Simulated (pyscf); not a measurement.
Thermochemistry of product channels of H₃C–CH₂–AlH₂ on the singlet surface, in kcal/mol, from ωB97M-D3(BJ)/def2-TZVP energies (ideal gas, 1 atm, RRHO with modes under 100 cm⁻¹ raised to 100, one conformer, R ln 2 for chiral ones without a mode under 150 cm⁻¹). Structures and frequencies: ωB97X-D3(BJ)/def2-SVP in PySCF.

```
products                                           ΔE  ΔH(298 K)  ΔG(298 K)  ΔG(600 K)
---------------------------------------------  ------  ---------  ---------  ---------
cyclic C₂H₅Al (SMILES [CH2]1[CH2][AlH]1) + H₂   +53.4      +48.6      +41.8      +34.5
:HC–CH₃ [singlet] + AlH₃                       +106.8     +100.5      +90.2      +79.7
H₃C–AlH₂ + CH₂ [singlet]                          ___     +103.0      +91.8      +80.2
H₂C=CH–AlH₂ + H₂                                +34.9      +28.8      +20.7        ___
```

Q: Some entries are withheld; supply them.

A: 
- H₃C–AlH₂ + CH₂ [singlet], ΔE: +109.2
- H₂C=CH–AlH₂ + H₂, ΔG(600 K): +12.1

The channel to H₂C=CH–AlH₂ + H₂ turns favourable between 298 and 1200 K (ΔG from +20.7 kcal/mol to -5.8 kcal/mol).

These are energies of the channels, which say nothing of barriers. :HC–CH₃ [singlet] lies 74.6 kcal/mol over its isomer H₂C=CH₂ (electronic energy, ωB97M-D3(BJ)). CH₂ [singlet] is an excited spin state, 8.9 kcal/mol over the triplet at ωB97X-D3(BJ). 2 of the closed-shell references are unstable towards spin polarisation; treat their single-reference values with care.
